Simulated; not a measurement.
AlF2, SMILES `[F][Al-][F]` (excited triplet) (charge -1, multiplicity 3). This triplet is an excited state, 1.94 eV above the relaxed singlet at the level frozen-core CCSD(T)/aug-cc-pVTZ // PBE0-D3(BJ)/def2-TZVPD.

Level of theory: PBE0/aug-cc-pVTZ // PBE0-D3(BJ)/def2-TZVPD.

Input for the program:
```yaml
crystal:
  periodic: [false, false, false]
  atoms:
    - { symbol: F, position_ang: [1.412908, -0.31552, -0.000004] }
    - { symbol: Al, position_ang: [-0.001859, 0.639257, -0.000001] }
    - { symbol: F, position_ang: [-1.411049, -0.323738, 0.000005] }
basis:
  gaussian: { orbitals: aug-cc-pVTZ }
hamiltonian:
  xc: pbe0
total_charge: -1
magnetization:
  spin_polarized: true
  initial_magnetization: 2
```

Output:

```
Functional definition: PBE0
777 factors; their error is unknown
mean field evaluation 1: about -12025.9127 eV, gradient 1.9e1 eV
mean field evaluation 2: about -12025.3629 eV, gradient 3.1e1 eV
mean field evaluation 4: about -12027.8054 eV, gradient 1.2e0 eV
mean field evaluation 8: about -12027.8383 eV, gradient 2.1e-2 eV
mean field evaluation 16: about -12027.8383 eV, gradient 3.8e-5 eV
mean field evaluation 32: about -12027.1653 eV, gradient 6.4e-1 eV
mean field -12027.83830712 eV, -442.0149050249 hartree, gradient 3.4e-5 eV, S^2 2.000789; 9 other end points of the search recorded, 0 dependent functions left out
reference -12027.83834588 eV, -442.0149064496 hartree; 17, 15 occupied and 125, 127 virtual orbitals, 777 factors
Total energy: -12027.83834588 eV, -442.0149064496 hartree
```
